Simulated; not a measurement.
Checking a run of the unnamed code on a (100) slab of Pt3Ti (cut from a parent of space group no. 221; 12 atoms in the cell). The aim is a self-consistent single point with DFT, PBE, plane waves, PAW files.

This input was run:

Input for the unnamed code:
```yaml
# Pt3Ti
crystal:
  lattice:
    - [3.920000, 0.000000, 0.000000]
    - [0.000000, 3.920000, 0.000000]
    - [0.000000, 0.000000, 23.800000]
  atoms:
    - { symbol: Ti, position: [0.020049, -0.005416, 0.377505] }
    - { symbol: Ti, position: [0.008247, -0.004230, 0.539987] }
    - { symbol: Ti, position: [0.000188, -0.006953, 0.705745] }
    - { symbol: Pt, position: [0.505771, 0.486056, 0.376726] }
    - { symbol: Pt, position: [0.007373, 0.477998, 0.293881] }
    - { symbol: Pt, position: [0.494970, 0.011576, 0.295341] }
    - { symbol: Pt, position: [0.498449, 0.497167, 0.540557] }
    - { symbol: Pt, position: [0.002226, 0.496851, 0.457611] }
    - { symbol: Pt, position: [0.500644, 0.004810, 0.456829] }
    - { symbol: Pt, position: [0.480605, 0.504227, 0.706178] }
    - { symbol: Pt, position: [-0.012904, 0.511227, 0.625566] }
    - { symbol: Pt, position: [0.494382, 0.026686, 0.624074] }
basis:
  ecutwfc: 50
kpoints:
  mp_grid: { grid: [5, 5, 1] }
hamiltonian:
  xc: pbe
  pseudopotentials: { paw: { folder: ./paw }, kind: paw }
scf:
  occupations: { method: cold, width: 0.1 }
output:
  forces: true
  eigenvalues: true
  stress: true
```

Output, abridged:

```
WARN basis.ecutwfc = 50 eV is below the records' recommended cutoff, and the density's cutoff is lower with it unless basis.ecutrho_ratio is high enough to …
WARN dft: RAYON_NUM_THREADS=1 ignored (pool sized by the plan → 1); use --threads N
Pseudopotentials: kind: paw
Pseudopotential: Ti, paw, valence charge 12
Pseudopotential: Pt, paw, valence charge 18
Crystal: 12 atoms, lattice volume = 365.720 Å³
Basis set: ecut = 50 eV, 287 PW (Γ), exchange–correlation on 20×20×120 points (8 copies of the dense FFT grid, shifted against one another)
Bands: 119, of which v1, the nominal top of the filled ones, is band 99 counted from 1 (98 counted from 0)
Symmetry: 1 space group operations
Space group: P1 (ITA 1), of the structure as read, at distance tolerance 7.2e-5 Å
k-points: 13 of 25 (time reversal used)
Initial density: superposition of atomic densities (neutral atoms: chi_scale 0, normalization atom)
Initial wavefunctions: pseudopotential atomic-orbital guess
Eigensolver: davidson
Functional: x = pbe(κ = 0.804, μ = 0.2195149727645171), c = pbe(β = 0.06672455060314922)
SCF iter   1: F=—  HF=-116795.592383 eV  |F-HF|=—  |Δ(HF+E_count)|=         —  Δρ=1.09e0  dr2=9.00e3  ethr=3.10e-3  ⟨swp⟩=1.0  Hψ=3797  notcnv=0
all-band conjugate gradients solve this SCF's bands
preconditioner: auto → LDOS
SCF iter   2: F=—  HF=-113132.604474 eV  |F-HF|=—  |Δ(HF+E_count)|=    3.66e3  S|Δr|=    0.00e0  Δρ=1.22e-1  dr2=2.16e2  ethr=3.10e-3  ⟨swp⟩=14.8  Hψ=9807  notcnv=0  defer=156
   [... lines left out ...]
SCF iter  12: F=—  HF=-113079.956866 eV  |F-HF|=—  |Δ(HF+E_count)|=   5.25e-6  S|Δr|=    0.00e0  Δρ=2.17e-5  dr2=4.27e-6  ethr=1.50e-8  ⟨swp⟩=2.8  Hψ=1691  notcnv=0  defer=151
SCF iter  13: F=—  HF=-113079.956866 eV  |F-HF|=—  |Δ(HF+E_count)|=   4.50e-7  S|Δr|=    0.00e0  Δρ=4.71e-6  dr2=1.92e-7  ethr=2.16e-9  ⟨swp⟩=3.6  Hψ=2846  notcnv=0  defer=151
SCF iter  14: F=-113079.956866 eV  HF=-113079.956866 eV  |F-HF|=6.64e-8  |Δ(HF+E_count)|=   3.17e-8  S|Δr|=    0.00e0  Δρ=2.25e-6  dr2=7.31e-8  ethr=5.05e-11  ⟨swp⟩=33.7  Hψ=15220  notcnv=0
SCF 1 converged in 14 iterations: F = -113079.956866 eV  dr2 = 7.31e-8
Stability not checked (fill_not_monotonic)
Free energy (F): -113079.956866 eV
Internal energy: -113079.950432 eV  (E = F + TS)
E sigma→0 (E₀):  -113079.954721 eV
Entropy (-TS):   -0.006433 eV (-0.536 meV/atom)
Fermi energy:    12.465210 eV
--- Forces (eV/Å), atoms counted from 1 ---
  atom   1  Ti     1.30351615     1.65331774    -4.86825918
  atom   2  Ti     2.49364024    -0.79891915    -0.45479429
  atom   3  Ti    -0.97580123     1.70667154   -28.39983410
   [... lines left out ...]
  atom  12  Pt    -4.24713607   -18.73049263    -5.20481229
--- Stress (GPa, compression-positive) ---
     -377.312411      -1.800316       5.330633
       -1.800316    -376.286893       3.161852
        5.330633       3.161852    -374.509538
  P = ⅓ Tr σ = -376.0363 GPa (-3760.363 kbar)
  The stress holds the Pulay correction. Without it, at fixed plane waves, as pw.x and ABINIT print it: P = -2787.1472 GPa
```

Question: Can these results be used? Check the input.

Answer: The run is not sound. The fault is this: a cutoff meant in Ry typed as a bare number, read as eV. A bare number is read in the key's own unit, and eV, Ry (13.6 eV) and Ha (27.2 eV) lie far apart, so the setting ends up far from the one that was meant. To fix it, convert the value to the unit that the key expects. The run converged in 14 iterations without an error; against the sound input the free energy rises by 596 eV/atom and the largest force goes from 2.127 to 39.57 eV/Å.

An input that runs soundly differs in these lines (not the only fix; some lines may just follow from the change or write a value another way):
```diff
-basis:
-  ecutwfc: 50
```

With that input, the run converged in 15 iterations: free energy E − TS (on the zero of these files) -120227.1390 eV; Fermi level (on the code's own zero) 8.30 eV; pressure averaged over the cell with its vacuum -0.14 GPa; largest force (vector length) 2.127 eV/Å (DFT, PBE, plane waves, PAW files).

On the sound input: the starting cell has typed, rounded lattice constants, without a prior relaxation at this level. The slab is cut from that crystal, and its faces are unrelaxed. Its atoms were displaced at random. Spin-orbit coupling is off. Spin polarisation is off. The two faces of this cut differ, and no dipole correction was used. Forces in this geometry exceed 1 eV/Å.
